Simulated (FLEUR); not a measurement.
# MnS (Rambergite): cost and accuracy of the Hubbard U, part 2 of 4

How far do the magnetic results of MnS (Rambergite) hang on the Hubbard U?

FLEUR MaX-R8.1; PBE with several values of U; all-electron FLAPW, Dirac cores, scalar-relativistic bands.

So far, largest spin moment in the muffin-tin sphere (μB): step 2 (rung 1 (U = 1 eV on Mn d), start ferro ++) 4.61; step 3 (rung 1 (U = 1 eV on Mn d), start antiferro +-) 4.47; step 4 (rung 2 (U = 2.5 eV on Mn d), start ferro ++) 4.67.

The database entry behind the starting cell differs from later determinations by our own check (about 0.3 % short against later determinations), so it need not match the best structure at ambient conditions.

## Step 5: Rung 2 (U = 2.5 eV on Mn d), start antiferro +-

Level of this step: PBE with U = 2.5 eV on Mn d; all-electron FLAPW, Dirac cores, scalar-relativistic bands (FLEUR).

Input file inp.xml:

```
<?xml version="1.0" encoding="UTF-8" standalone="no"?>
<fleurInput fleurInputVersion="0.39">
   <comment>
      MnS
   </comment>
   <calculationSetup>
      <cutoffs Kmax="4.29" Gmax="12.9" GmaxXC="12.9" numbands="0"/>
      <scfLoop itmax="130" minDistance="0.0001" maxIterBroyd="15" imix="Anderson" alpha="0.05" precondParam="0.0" spinf="2.0" sdNocoIR="T"/>
      <coreElectrons ctail="T" frcor="F" kcrel="0" coretail_lmax="0"/>
      <xcFunctional name="pbe" relativisticCorrections="F"/>
      <magnetism jspins="2"/>
      <soc l_soc="F" theta="0.0" phi="0.0" spav="F"/>
      <expertModes spex="0" secvar="F"/>
      <geometryOptimization l_f="F" forcealpha="1.0" forcemix="BFGS" epsdisp="0.00001" epsforce="0.00001"/>
      <ldaU l_linMix="F" mixParam="0.05" spinf="1.0"/>
   </calculationSetup>
   <cell>
      <bzIntegration valenceElectrons="42.0" mode="hist" fermiSmearingEnergy="0.00110248">
         <kPointListSelection listName="default-1"/>
         <xi:include xmlns:xi="http://www.w3.org/2001/XInclude" href="kpts.xml"> </xi:include>
      </bzIntegration>
      <xi:include xmlns:xi="http://www.w3.org/2001/XInclude" href="sym.xml"> </xi:include>
      <bulkLattice scale="1.0">
         <bravaisMatrix>
            <row-1>    7.5135510713529081     0.0000000000188973     0.0000000000000000</row-1>
            <row-2>   -3.7567755356859025     6.5069261004216132     0.0000000000000000</row-2>
            <row-3>    0.0000000000000000     0.0000000000000000    12.1547184334272007</row-3>
         </bravaisMatrix>
      </bulkLattice>
   </cell>
   <atomSpecies>
      <species name="Manganese 4.500" element="Mn" atomicNumber="25">
         <mtSphere radius="2.69" gridPoints="889" logIncrement="0.014"/>
         <atomicCutoffs lmax="10" lnonsphr="8"/>
         <electronConfig flipSpins="F">
            <coreConfig>(1s1/2) (2s1/2) (2p1/2) (2p3/2)</coreConfig>
            <valenceConfig>(3s1/2) (3p1/2) (3p3/2) (4s1/2) (3d3/2) (3d5/2)</valenceConfig>
            <stateOccupation state="(3d3/2)" spinUp="1.75" spinDown="0.25"/>
            <stateOccupation state="(3d5/2)" spinUp="3.0" spinDown="0.0"/>
         </electronConfig>
         <energyParameters s="4" p="4" d="3" f="4"/>
         <ldaU l="2" U="2.5" J="0.0" l_amf="F"/>
         <lo type="SCLO" l="0" n="3" eDeriv="0"/>
         <lo type="SCLO" l="1" n="3" eDeriv="0"/>
      </species>
      <species name="Manganese -4.500" element="Mn" atomicNumber="25">
         <mtSphere radius="2.69" gridPoints="889" logIncrement="0.014"/>
         <atomicCutoffs lmax="10" lnonsphr="8"/>
         <electronConfig flipSpins="F">
            <coreConfig>(1s1/2) (2s1/2) (2p1/2) (2p3/2)</coreConfig>
            <valenceConfig>(3s1/2) (3p1/2) (3p3/2) (4s1/2) (3d3/2) (3d5/2)</valenceConfig>
            <stateOccupation state="(3d3/2)" spinUp="0.25" spinDown="1.75"/>
            <stateOccupation state="(3d5/2)" spinUp="0.0" spinDown="3.0"/>
         </electronConfig>
         <energyParameters s="4" p="4" d="3" f="4"/>
         <ldaU l="2" U="2.5" J="0.0" l_amf="F"/>
         <lo type="SCLO" l="0" n="3" eDeriv="0"/>
         <lo type="SCLO" l="1" n="3" eDeriv="0"/>
      </species>
      <species name="Sulfur (S)" element="S" atomicNumber="16">
         <mtSphere radius="1.75" gridPoints="579" logIncrement="0.02"/>
         <atomicCutoffs lmax="6" lnonsphr="4"/>
         <electronConfig flipSpins="F">
            <coreConfig>(1s1/2) (2s1/2) (2p1/2) (2p3/2)</coreConfig>
            <valenceConfig>(3s1/2) (3p1/2) (3p3/2)</valenceConfig>
            <stateOccupation state="(3p1/2)" spinUp="0.666667" spinDown="0.666667"/>
            <stateOccupation state="(3p3/2)" spinUp="1.333333" spinDown="1.333333"/>
         </electronConfig>
         <energyParameters s="3" p="3" d="3" f="4"/>
      </species>
   </atomSpecies>
   <atomGroups>
      <atomGroup species="Manganese 4.500">
         <relPos label="                   1">1.000/3.000 -1.000/3.000 .0000000000</relPos>
         <force calculate="T" relaxXYZ="TTT"/>
      </atomGroup>
      <atomGroup species="Manganese -4.500">
         <relPos label="                   2">-1.000/3.000 1.000/3.000 1.000/2.000</relPos>
         <force calculate="T" relaxXYZ="TTT"/>
      </atomGroup>
      <atomGroup species="Sulfur (S)">
         <relPos label="                   3">1.000/3.000 -1.000/3.000 .3850000000</relPos>
         <force calculate="T" relaxXYZ="TTT"/>
      </atomGroup>
      <atomGroup species="Sulfur (S)">
         <relPos label="                   4">-1.000/3.000 1.000/3.000 -.1150000000</relPos>
         <force calculate="T" relaxXYZ="TTT"/>
      </atomGroup>
   </atomGroups>
   <output dos="F" band="F" slice="F">
      <bandDOS minEnergy="-.5*Htr" maxEnergy="0.5*Htr" sigma="0.015" storeEVData="T"/>
      <plotting iplot="0" polar="F">
         <plot TwoD="T" vec1="  1.0  0.0  0.0" vec2="  0.0  1.0  0.0" vec3="  0.0  0.0  1.0" zero="  0.0  0.0  0.0" file="plot"/>
      </plotting>
      <moessbauerParams electricFieldGradient="F" isomerShift="F" coreHyperfine="F" valenceHyperfine="F"/>
   </output>
</fleurInput>
```

Input file crystal.txt:

```
MnS
&input film=F cartesian=F /
3.97599999997  0.00000000001  0.00000000000
-1.98799999999  3.44331700542  0.00000000000
0.00000000000  0.00000000000  6.43200000000
1.8897261246
1.0 1.0 1.0

4
25 0.33333333333  0.66666666667  0.00000000000 : 4.500
25 0.66666666667  0.33333333333  0.50000000000 : -4.500
16 0.33333333333  0.66666666667  0.38500000000
16 0.66666666667  0.33333333333  0.88500000000

&kpt div1=6 div2=6 div3=6 gamma=T /
```

Run with:

```sh
> OMP_NUM_THREADS=1 inpgen -f crystal.txt > inpgen.log  # inp.xml is then edited as shown
> OMP_NUM_THREADS=1 mpirun -n 4 fleur_MPI > fleur.log
```

Log:

```text
[banner, memory and clock lines left out]
Welcome to FLEUR        (www.flapw.de)
      MaX-Release 8.1          (www.max-centre.eu)

 ========== k-point set info ==========
 Selected k-point list: default-1
 k-point list type: mesh
 0 x 0 x 0
 Number of k points: 36

 [... set-up left out ...]
 no density matrix found ... skipping LDA+U
 Reset of history
 Iteration:     1   Distance:       8.90966417 me/bohr^3
 Iteration:     2   Distance:       8.49347131 me/bohr^3
 Iteration:     3   Distance:       7.82789893 me/bohr^3
 Iteration:     4   Distance:       4.16718273 me/bohr^3
[...]
[... left out ...]
            <freeEnergy value="-3115.7378009305"/>
            <extrapolationTo0K value="-3115.7378009305"/>
         </totalEnergy>
         [... left out ...]
         <ldaUDensityMatrixConvergence>
            <distance spin="1" distance="0.000002"/>
            <distance spin="2" distance="0.000004"/>
         </ldaUDensityMatrixConvergence>
         <densityConvergence units="me/bohr^3">
            <chargeDensity spin="1" distance="0.0000480788"/>
            <chargeDensity spin="2" distance="0.0000592833"/>
            <overallChargeDensity distance="0.0000641912"/>
            <spinDensity distance="0.0000867851"/>
         </densityConvergence>
      </iteration>
```

Elapsed: 6.5 min, on 4 MPI ranks of Arm Neoverse N1, shared host; peak memory 0.48 GiB.

Read from the output:

```
free energy                                                       : -84783.5447 eV
program's band gap on this mesh (in a metal only a level spacing) : 1.799 eV
magnetization                                                     : 0 μB
final state                                                       : antiferromagnetic
largest moment                                                    : 4.576 μB
```

This start lies -82.9 meV a seeded atom from the first, a change of +47.8 meV since rung 1; its largest moment is 4.58 μB.

## Step 6: Rung 3 (U = 4 eV on Mn d), start ferro ++

Edit inp.xml of step 5 so:

```diff
@@ -41,17 +41,3 @@
          <energyParameters s="4" p="4" d="3" f="4"/>
-         <ldaU l="2" U="2.5" J="0.0" l_amf="F"/>
-         <lo type="SCLO" l="0" n="3" eDeriv="0"/>
-         <lo type="SCLO" l="1" n="3" eDeriv="0"/>
-      </species>
-      <species name="Manganese -4.500" element="Mn" atomicNumber="25">
-         <mtSphere radius="2.69" gridPoints="889" logIncrement="0.014"/>
-         <atomicCutoffs lmax="10" lnonsphr="8"/>
-         <electronConfig flipSpins="F">
-            <coreConfig>(1s1/2) (2s1/2) (2p1/2) (2p3/2)</coreConfig>
-            <valenceConfig>(3s1/2) (3p1/2) (3p3/2) (4s1/2) (3d3/2) (3d5/2)</valenceConfig>
-            <stateOccupation state="(3d3/2)" spinUp="0.25" spinDown="1.75"/>
-            <stateOccupation state="(3d5/2)" spinUp="0.0" spinDown="3.0"/>
-         </electronConfig>
-         <energyParameters s="4" p="4" d="3" f="4"/>
-         <ldaU l="2" U="2.5" J="0.0" l_amf="F"/>
+         <ldaU l="2" U="4.0" J="0.0" l_amf="F"/>
          <lo type="SCLO" l="0" n="3" eDeriv="0"/>
@@ -74,5 +60,2 @@
          <relPos label="                   1">1.000/3.000 -1.000/3.000 .0000000000</relPos>
-         <force calculate="T" relaxXYZ="TTT"/>
-      </atomGroup>
-      <atomGroup species="Manganese -4.500">
          <relPos label="                   2">-1.000/3.000 1.000/3.000 1.000/2.000</relPos>
@@ -82,5 +65,2 @@
          <relPos label="                   3">1.000/3.000 -1.000/3.000 .3850000000</relPos>
-         <force calculate="T" relaxXYZ="TTT"/>
-      </atomGroup>
-      <atomGroup species="Sulfur (S)">
          <relPos label="                   4">-1.000/3.000 1.000/3.000 -.1150000000</relPos>
```

Edit crystal.txt of step 5 so:

```diff
@@ -10,3 +10,3 @@
 25 0.33333333333  0.66666666667  0.00000000000 : 4.500
-25 0.66666666667  0.33333333333  0.50000000000 : -4.500
+25 0.66666666667  0.33333333333  0.50000000000 : 4.500
 16 0.33333333333  0.66666666667  0.38500000000
```

Log:

```text
[banner, memory and clock lines left out]
Welcome to FLEUR        (www.flapw.de)
      MaX-Release 8.1          (www.max-centre.eu)

 ========== k-point set info ==========
 Selected k-point list: default-1
 k-point list type: mesh
 6 x 6 x 6
 Number of k points: 28

 [... set-up left out ...]
 no density matrix found ... skipping LDA+U
 Reset of history
 Iteration:     1   Distance:       9.04152100 me/bohr^3
 Iteration:     2   Distance:       8.64795111 me/bohr^3
 Iteration:     3   Distance:       7.96326294 me/bohr^3
 Iteration:     4   Distance:       4.05093125 me/bohr^3
[...]
[... left out ...]
            <freeEnergy value="-3115.7079601069"/>
            <extrapolationTo0K value="-3115.7079601069"/>
         </totalEnergy>
         [... left out ...]
         <ldaUDensityMatrixConvergence>
            <distance spin="1" distance="0.000001"/>
            <distance spin="2" distance="0.000001"/>
         </ldaUDensityMatrixConvergence>
         <densityConvergence units="me/bohr^3">
            <chargeDensity spin="1" distance="0.0000677310"/>
            <chargeDensity spin="2" distance="0.0000550597"/>
            <overallChargeDensity distance="0.0000984039"/>
            <spinDensity distance="0.0000745304"/>
         </densityConvergence>
      </iteration>
```

The job ended after 4.2 min (4 MPI ranks; peak memory 0.39 GiB).

Numbers from this step:

```yaml
free_energy: -84782.7327 eV
program_s_band_gap_on_this_mesh_in_a_metal_only_a_level_spacing: 1.498 eV
magnetization: 10 μB
final_state: ferromagnetic
largest_moment: 4.728 μB
```

The largest moment moves by +0.05 μB from rung 2, at 0.88 times its CPU time.

## Step 7: Rung 3 (U = 4 eV on Mn d), start antiferro +-

Edit inp.xml of step 6 so:

```diff
@@ -45,2 +45,16 @@
       </species>
+      <species name="Manganese -4.500" element="Mn" atomicNumber="25">
+         <mtSphere radius="2.69" gridPoints="889" logIncrement="0.014"/>
+         <atomicCutoffs lmax="10" lnonsphr="8"/>
+         <electronConfig flipSpins="F">
+            <coreConfig>(1s1/2) (2s1/2) (2p1/2) (2p3/2)</coreConfig>
+            <valenceConfig>(3s1/2) (3p1/2) (3p3/2) (4s1/2) (3d3/2) (3d5/2)</valenceConfig>
+            <stateOccupation state="(3d3/2)" spinUp="0.25" spinDown="1.75"/>
+            <stateOccupation state="(3d5/2)" spinUp="0.0" spinDown="3.0"/>
+         </electronConfig>
+         <energyParameters s="4" p="4" d="3" f="4"/>
+         <ldaU l="2" U="4.0" J="0.0" l_amf="F"/>
+         <lo type="SCLO" l="0" n="3" eDeriv="0"/>
+         <lo type="SCLO" l="1" n="3" eDeriv="0"/>
+      </species>
       <species name="Sulfur (S)" element="S" atomicNumber="16">
@@ -60,2 +74,5 @@
          <relPos label="                   1">1.000/3.000 -1.000/3.000 .0000000000</relPos>
+         <force calculate="T" relaxXYZ="TTT"/>
+      </atomGroup>
+      <atomGroup species="Manganese -4.500">
          <relPos label="                   2">-1.000/3.000 1.000/3.000 1.000/2.000</relPos>
@@ -65,2 +82,5 @@
          <relPos label="                   3">1.000/3.000 -1.000/3.000 .3850000000</relPos>
+         <force calculate="T" relaxXYZ="TTT"/>
+      </atomGroup>
+      <atomGroup species="Sulfur (S)">
          <relPos label="                   4">-1.000/3.000 1.000/3.000 -.1150000000</relPos>
```

Edit crystal.txt of step 6 so:

```diff
@@ -10,3 +10,3 @@
 25 0.33333333333  0.66666666667  0.00000000000 : 4.500
-25 0.66666666667  0.33333333333  0.50000000000 : 4.500
+25 0.66666666667  0.33333333333  0.50000000000 : -4.500
 16 0.33333333333  0.66666666667  0.38500000000
```

Log:

```text
[banner, memory and clock lines left out]
Welcome to FLEUR        (www.flapw.de)
      MaX-Release 8.1          (www.max-centre.eu)

 ========== k-point set info ==========
 Selected k-point list: default-1
 k-point list type: mesh
 0 x 0 x 0
 Number of k points: 36

 [... set-up left out ...]
 no density matrix found ... skipping LDA+U
 Reset of history
 Iteration:     1   Distance:       8.90966417 me/bohr^3
 Iteration:     2   Distance:       8.62964083 me/bohr^3
 Iteration:     3   Distance:       7.94847360 me/bohr^3
 Iteration:     4   Distance:       4.12492675 me/bohr^3
[...]
[... left out ...]
            <freeEnergy value="-3115.7118214935"/>
            <extrapolationTo0K value="-3115.7118214935"/>
         </totalEnergy>
         [... left out ...]
         <ldaUDensityMatrixConvergence>
            <distance spin="1" distance="0.000002"/>
            <distance spin="2" distance="0.000003"/>
         </ldaUDensityMatrixConvergence>
         <densityConvergence units="me/bohr^3">
            <chargeDensity spin="1" distance="0.0000330477"/>
            <chargeDensity spin="2" distance="0.0000415711"/>
            <overallChargeDensity distance="0.0000493374"/>
            <spinDensity distance="0.0000566254"/>
         </densityConvergence>
      </iteration>
```

Run time: 6.6 min. Hardware: 4 MPI ranks; peak memory 0.48 GiB.

Numbers from this step:

* free energy: -84782.8378 eV
* program's band gap on this mesh (in a metal only a level spacing): 2.338 eV
* magnetization: 0 μB
* final state: antiferromagnetic
* largest moment: 4.656 μB

This start lies -52.5 meV a seeded atom from the first, a change of +30.4 meV since rung 2; its largest moment is 4.66 μB.

## Step 8: Rung 4 (U = 5.5 eV on Mn d), start ferro ++

Edit inp.xml of step 7 so:

```diff
@@ -41,17 +41,3 @@
          <energyParameters s="4" p="4" d="3" f="4"/>
-         <ldaU l="2" U="4.0" J="0.0" l_amf="F"/>
-         <lo type="SCLO" l="0" n="3" eDeriv="0"/>
-         <lo type="SCLO" l="1" n="3" eDeriv="0"/>
-      </species>
-      <species name="Manganese -4.500" element="Mn" atomicNumber="25">
-         <mtSphere radius="2.69" gridPoints="889" logIncrement="0.014"/>
-         <atomicCutoffs lmax="10" lnonsphr="8"/>
-         <electronConfig flipSpins="F">
-            <coreConfig>(1s1/2) (2s1/2) (2p1/2) (2p3/2)</coreConfig>
-            <valenceConfig>(3s1/2) (3p1/2) (3p3/2) (4s1/2) (3d3/2) (3d5/2)</valenceConfig>
-            <stateOccupation state="(3d3/2)" spinUp="0.25" spinDown="1.75"/>
-            <stateOccupation state="(3d5/2)" spinUp="0.0" spinDown="3.0"/>
-         </electronConfig>
-         <energyParameters s="4" p="4" d="3" f="4"/>
-         <ldaU l="2" U="4.0" J="0.0" l_amf="F"/>
+         <ldaU l="2" U="5.5" J="0.0" l_amf="F"/>
          <lo type="SCLO" l="0" n="3" eDeriv="0"/>
@@ -74,5 +60,2 @@
          <relPos label="                   1">1.000/3.000 -1.000/3.000 .0000000000</relPos>
-         <force calculate="T" relaxXYZ="TTT"/>
-      </atomGroup>
-      <atomGroup species="Manganese -4.500">
          <relPos label="                   2">-1.000/3.000 1.000/3.000 1.000/2.000</relPos>
@@ -82,5 +65,2 @@
          <relPos label="                   3">1.000/3.000 -1.000/3.000 .3850000000</relPos>
-         <force calculate="T" relaxXYZ="TTT"/>
-      </atomGroup>
-      <atomGroup species="Sulfur (S)">
          <relPos label="                   4">-1.000/3.000 1.000/3.000 -.1150000000</relPos>
```

Edit crystal.txt of step 7 so:

```diff
@@ -10,3 +10,3 @@
 25 0.33333333333  0.66666666667  0.00000000000 : 4.500
-25 0.66666666667  0.33333333333  0.50000000000 : -4.500
+25 0.66666666667  0.33333333333  0.50000000000 : 4.500
 16 0.33333333333  0.66666666667  0.38500000000
```

Log:

```text
[banner, memory and clock lines left out]
Welcome to FLEUR        (www.flapw.de)
      MaX-Release 8.1          (www.max-centre.eu)

 ========== k-point set info ==========
 Selected k-point list: default-1
 k-point list type: mesh
 6 x 6 x 6
 Number of k points: 28

 [... set-up left out ...]
 no density matrix found ... skipping LDA+U
 Reset of history
 Iteration:     1   Distance:       9.04152100 me/bohr^3
 Iteration:     2   Distance:       8.75177074 me/bohr^3
 Iteration:     3   Distance:       8.05610573 me/bohr^3
 Iteration:     4   Distance:       4.04641662 me/bohr^3
[...]
[... left out ...]
            <freeEnergy value="-3115.6869822673"/>
            <extrapolationTo0K value="-3115.6869822673"/>
         </totalEnergy>
         [... left out ...]
         <ldaUDensityMatrixConvergence>
            <distance spin="1" distance="0.000000"/>
            <distance spin="2" distance="0.000001"/>
         </ldaUDensityMatrixConvergence>
         <densityConvergence units="me/bohr^3">
            <chargeDensity spin="1" distance="0.0000512025"/>
            <chargeDensity spin="2" distance="0.0000588248"/>
            <overallChargeDensity distance="0.0000929266"/>
            <spinDensity distance="0.0000594034"/>
         </densityConvergence>
      </iteration>
```

Elapsed: 4.4 min, on 4 MPI ranks; peak memory 0.38 GiB.

Numbers from this step:

```yaml
free_energy: -84782.1619 eV
program_s_band_gap_on_this_mesh_in_a_metal_only_a_level_spacing: 1.691 eV
magnetization: 10 μB
final_state: ferromagnetic
largest_moment: 4.773 μB
```

The largest moment moves by +0.04 μB from rung 3, at 1.0 times its CPU time.

(Part 2 of 4 ends here.)

[Logs and program files are shortened in this print: banners, set-up blocks, solver, clock and traceback lines can be left out without a mark of their own.]

[Logs are printed without paths, hosts, clocks, repeated set-up lines and the standing remarks that a program may print on its own settings, such as how far it seeks lower states.]

[Hosts, paths, dates, database ids (printed as entryN), source tags and the programs' standing remarks are cut or masked in the printed files.]

[Where a cell is said to come from a database of computed structures, the database is the Materials Project.]
